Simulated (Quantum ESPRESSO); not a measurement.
Na2LiScF6, space group Fm-3m (No. 225):

```xyz
10
Lattice="0.0000 4.0175 4.0175 4.0175 0.0000 4.0175 4.0175 4.0175 0.0000" Properties=species:S:1:pos:R:3 pbc="T T T"
Na     2.0087     2.0087     2.0087
Na     6.0262     6.0262     6.0262
Li     4.0175     4.0175     4.0175
Sc     0.0000     0.0000     0.0000
F      4.0175     4.0175     2.0121
F      4.0175     4.0175     6.0228
F      2.0121     4.0175     4.0175
F      6.0228     4.0175     4.0175
F      4.0175     2.0121     4.0175
F      4.0175     6.0228     4.0175
```
The cell comes from the Materials Project (a computed structure). It is Na2LiScF6 in Fm-3m; whether this form has been observed was not checked. Stability against distortions was not tested. The run has no spin polarisation.

```tsv
site	Wyckoff letter	site symmetry
Na	c	-43m
Li	b	m-3m
Sc	a	m-3m
F	e	4mm
```

Cores are frozen. Against all-electron runs on small test molecules, this scheme's |Vzz| missed by −6 to +4 % (−29 % in KF) on F.

Q: Where does symmetry force the field gradient to vanish or to be axial, and what does a PBE PAW density (pw.x of a modified build of Quantum ESPRESSO, JTH datasets) with the all-electron reconstruction of Petrilli and co-workers give?

A: 
```json
[
 {"site": "Na", "by symmetry": "vanishes (cubic site)", "Vzz (a.u.)": "0", "η_Q": "–"},
 {"site": "Li", "by symmetry": "vanishes (cubic site)", "Vzz (a.u.)": "0", "η_Q": "–"},
 {"site": "Sc", "by symmetry": "vanishes (cubic site)", "Vzz (a.u.)": "0", "η_Q": "–"},
 {"site": "F", "by symmetry": "axial, η = 0 (an axis of order 3 or more)", "Vzz (a.u.)": "0.179", "η_Q": "0.00"}
]
```
